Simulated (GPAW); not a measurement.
```xyz
6
Lattice="3.6894 0.0000 0.0000 0.0000 3.6894 0.0000 0.0000 0.0000 6.6754" Properties=species:S:1:pos:R:3 pbc="T T T"
Y      0.0000     1.8447     1.5169
Y      1.8447     0.0000     5.1586
S      0.0000     1.8447     4.3094
S      1.8447     0.0000     2.3660
F      0.0000     0.0000     0.0000
F      1.8447     1.8447     0.0000
```

Computed with PBEsol, GPAW PAW datasets PBEsol (made by gpaw-setup) (plane waves; GPAW).

The set-up and first iterations of a GPAW log for YSF (P4/nmm, 6 atoms in the cell):

```
Input parameters:
  convergence: {bands: -4,
                density: 1e-05,
                energy: 1e-05}
  kpts: {gamma: True,
         size: (6, 6, 4)}
  maxiter: 150
  mode: {ecut: 950.0,
         name: pw}
  nbands: -6
  occupations: {fixmagmom: False,
                name: fermi-dirac,
                width: 0.0}
  symmetry: {symmorphic: False,
             tolerance: 0.0005}
  xc: PBEsol

species:
  Y:
    name: Yttrium
    Z: 39.0
    valence: 11
    core: 28
    charge: 0.0
    file: Y.PBEsol.gz

    # Using partial waves for Y as LCAO basis

  S:
    name: Sulfur
    Z: 16.0
    valence: 6
    core: 10
    charge: 0.0
    file: S.PBEsol.gz

    # Using partial waves for S as LCAO basis

  F:
    name: Fluorine
    Z: 9.0
    valence: 7
    core: 2
    charge: 0.0
    file: F.PBEsol.gz

    # Using partial waves for F as LCAO basis

Reference energy: -211167.302394  # eV

Spin-paired calculation

Convergence criteria:
   [... lines left out ...]
  Linear mixing parameter: 0.05
  old densities: 5
  Damping of long wavelength oscillations: 50

Hamiltonian:
  XC and Coulomb potentials evaluated on a 56*56*96 grid
  External potential:
    NoExternalPotential

XC parameters: PBEsol with 2 nearest neighbor stencil

Number of atoms: 6
Number of atomic orbitals: 42
Number of bands in calculation: 30
Number of valence electrons: 48
Bands to converge: 26

Density initialized from atomic densities
  30 bands from LCAO basis set

Atomic positions and initial magnetic moments

Positions:
   0 Y      0.000000    1.844698    1.516855    ( 0.0000,  0.0000,  0.0000)
   1 Y      1.844698    0.000000    5.158563    ( 0.0000,  0.0000,  0.0000)
   2 S      0.000000    1.844698    4.309450    ( 0.0000,  0.0000,  0.0000)
   3 S      1.844698    0.000000    2.365968    ( 0.0000,  0.0000,  0.0000)
   4 F      0.000000    0.000000    0.000000    ( 0.0000,  0.0000,  0.0000)
   5 F      1.844698    1.844698    0.000000    ( 0.0000,  0.0000,  0.0000)

Unit cell:
           periodic     x           y           z      points  spacing
  1. axis:    yes    3.689395    0.000000    0.000000    28     0.1318
  2. axis:    yes    0.000000    3.689395    0.000000    28     0.1318
  3. axis:    yes    0.000000    0.000000    6.675418    48     0.1391

  Lengths:   3.689395   3.689395   6.675418
  Angles:   90.000000  90.000000  90.000000

Effective grid spacing dv^(1/3) = 0.1342
     iter     time        total  log10-change:
                         energy   eigst   dens
iter:   1 --:--:--   -42.575540   +0.26
iter:   2 --:--:--   -42.270297   -0.61  -1.17
iter:   3 --:--:--   -41.305914   -0.54  -1.21
iter:   4 --:--:--   -41.329651   -0.93  -1.48
iter:   5 --:--:--   -41.498173   -0.97  -1.60
```

Q: How does the run end?

A: The run converged in 34 iterations. Convergence of the loop says nothing yet on basis, mesh or lower states. It ends on: free energy E − TS (from the program's reference atoms) -41.3248 eV; top of the valence band (on the code's own zero) 7.82 eV; gap on the k-point mesh 1.04 eV; largest force (vector length) 0.240 eV/Å. The log goes on:

```
   [... 5 lines left out ...]
iter:  11 --:--:--   -41.328452   -3.50  -2.77
iter:  12 --:--:--   -41.325453   -2.70  -2.62
iter:  13 --:--:--   -41.324888   -3.86  -2.91
   [... lines left out ...]
iter:  15 --:--:--   -41.324771c  -4.69  -3.58
iter:  16 --:--:--   -41.324764c  -4.80  -3.58
iter:  17 --:--:--   -41.324761c  -5.34  -3.61
iter:  18 --:--:--   -41.324780c  -4.66  -3.63
iter:  19 --:--:--   -41.324767c  -5.43  -3.72
   [... 6 lines left out ...]
iter:  26 --:--:--   -41.324759c  -6.92  -4.47
iter:  27 --:--:--   -41.324759c  -6.59  -4.47
iter:  28 --:--:--   -41.324759c  -6.99  -4.69
iter:  29 --:--:--   -41.324759c  -6.84  -4.72
iter:  30 --:--:--   -41.324759c  -7.63c -4.78
iter:  31 --:--:--   -41.324759c  -7.68c -4.91
iter:  32 --:--:--   -41.324759c  -7.79c -4.98
iter:  33 --:--:--   -41.324759c  -7.20  -4.91
iter:  34 --:--:--   -41.324759c  -8.26c -5.07c
Converged after 34 iterations.

Dipole moment: (0.000010, 0.000010, -0.000000) |e|*Ang

Energy contributions relative to reference atoms: (reference = -211167.302394)

Kinetic:        +45.740620
Potential:      -45.251230
External:        +0.000000
XC:             -41.468781
Entropy (-ST):   +0.000000
Local:           -0.345368
SIC:             +0.000000
--------------------------
Free energy:    -41.324759
Extrapolated:   -41.324759

Showing only first 2 kpts
 Kpt  Band  Eigenvalues  Occupancy
  0    22      7.81769    2.00000
  0    23      7.81769    2.00000
  0    24      8.85518    0.00000
  0    25     10.80681    0.00000

  1    22      7.77724    2.00000
  1    23      7.77724    2.00000
  1    24      9.08061    0.00000
  1    25     10.46908    0.00000

Fermi level: 8.33644

Gap: 1.037 eV
Transition (v -> c):
  (s=0, k=0, n=23, [0.00, 0.00, 0.00]) -> (s=0, k=0, n=24, [0.00, 0.00, 0.00])
No difference between direct/indirect transitions
Energy (eV): -41.324759

Forces in eV/Ang:
  0 Y     0.00000    0.00000   -0.05143
  1 Y     0.00000    0.00000    0.05143
  2 S     0.00000    0.00000   -0.23967
  3 S     0.00000    0.00000    0.23967
  4 F    -0.00000    0.00000    0.00000
  5 F    -0.00000    0.00000    0.00000

Stress tensor:
    -0.025648     0.000000     0.000000
     0.000000    -0.025648     0.000000
     0.000000     0.000000    -0.023291
Stress (GPa, Voigt): [-4.1093 -4.1093 -3.7317  0.      0.      0.    ]
```

For comparison: a first run was changed to give this one (lattice scaled by 0.98), and from it to this one the free energy rises by 4.6 meV/atom, the largest force goes from 0.122 to 0.240 eV/Å and the gap on the mesh goes from 1.205 to 1.037 eV.

The starting cell comes from a database of computed structures (which also holds hypothetical and non-ambient phases and stackings), without a prior relaxation at this level. Its lattice was rescaled by a random factor within 2.5 % of one. For this run, on top of that: lattice scaled by 0.98.

The run was DFT PBEsol, plane waves, GPAW PAW datasets PBEsol (made by gpaw-setup). Main settings of its input:

- mode: pw
- ecut: 950 eV
- xc: PBEsol
- kpts: 6 6 4
- mesh shift (steps): 0 0 0
- occupations.name: fermi-dirac
- occupations.width: 0 eV
- nbands: -6
- convergence.density: 1e-05 e/electron
- convergence.energy: 1e-05 eV/electron
- convergence.bands: -4
- symmetry.symmorphic: false
